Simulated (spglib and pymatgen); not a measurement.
```yaml
crystal:
  lattice:
    - [6.75492, 0.00000, 0.00000]
    - [0.00000, 7.72785, 0.00000]
    - [-0.41811, 0.00000, 13.47287]
  atoms:
    - { symbol: Hf, position: [0.50000, 0.00000, 0.00000] }
    - { symbol: Hf, position: [0.50000, 0.50000, 0.50000] }
    - { symbol: Hg, position: [0.99376, 0.29524, 0.73846] }
    - { symbol: Hg, position: [0.00624, 0.70476, 0.26154] }
    - { symbol: Hg, position: [0.00624, 0.79524, 0.76154] }
    - { symbol: Hg, position: [0.99376, 0.20476, 0.23846] }
    - { symbol: Hg, position: [0.00000, 0.00000, 0.50000] }
    - { symbol: Hg, position: [0.00000, 0.50000, 0.00000] }
    - { symbol: Se, position: [0.81988, 0.96304, 0.33094] }
    - { symbol: Se, position: [0.18012, 0.03696, 0.66906] }
    - { symbol: Se, position: [0.18012, 0.46304, 0.16906] }
    - { symbol: Se, position: [0.81988, 0.53696, 0.83094] }
    - { symbol: Cl, position: [0.19410, 0.14835, 0.94224] }
    - { symbol: Cl, position: [0.80590, 0.85165, 0.05776] }
    - { symbol: Cl, position: [0.80590, 0.64835, 0.55776] }
    - { symbol: Cl, position: [0.19410, 0.35165, 0.44224] }
    - { symbol: Cl, position: [0.63605, 0.27463, 0.06526] }
    - { symbol: Cl, position: [0.36395, 0.72537, 0.93474] }
    - { symbol: Cl, position: [0.36395, 0.77463, 0.43474] }
    - { symbol: Cl, position: [0.63605, 0.22537, 0.56526] }
    - { symbol: Cl, position: [0.35249, 0.55041, 0.66225] }
    - { symbol: Cl, position: [0.64751, 0.44959, 0.33775] }
    - { symbol: Cl, position: [0.64751, 0.05041, 0.83775] }
    - { symbol: Cl, position: [0.35249, 0.94959, 0.16225] }
```

Question: Convert this structure to an XYZ file.

Answer: 
```xyz
24
Lattice="6.7549 0.0000 0.0000 0.0000 7.7279 0.0000 -0.4181 0.0000 13.4729" Properties=species:S:1:pos:R:3 pbc="T T T"
Hf     3.3775     0.0000     0.0000
Hf     3.1684     3.8639     6.7364
Hg     6.4040     2.2816     9.9492
Hg    -0.0672     5.4463     3.5237
Hg    -0.2763     6.1455    10.2601
Hg     6.6131     1.5824     3.2127
Hg    -0.2091     0.0000     6.7364
Hg     0.0000     3.8639     0.0000
Se     5.3999     7.4422     4.4587
Se     0.9370     0.2856     9.0142
Se     1.1460     3.5783     2.2777
Se     5.1908     4.1495    11.1951
Cl     0.9172     1.1464    12.6947
Cl     5.4196     6.5814     0.7782
Cl     5.2106     5.0104     7.5146
Cl     1.1262     2.7175     5.9582
Cl     4.2692     2.1223     0.8792
Cl     2.0676     5.6056    12.5936
Cl     2.2767     5.9862     5.8572
Cl     4.0601     1.7416     7.6157
Cl     2.1042     4.2535     8.9224
Cl     4.2327     3.4744     4.5505
Cl     4.0236     0.3896    11.2869
Cl     2.3132     7.3383     2.1860
```

Coordinates from mp-571445 of the Materials Project (computed, not measured). Worked out with spglib and pymatgen to 0.01 Å.
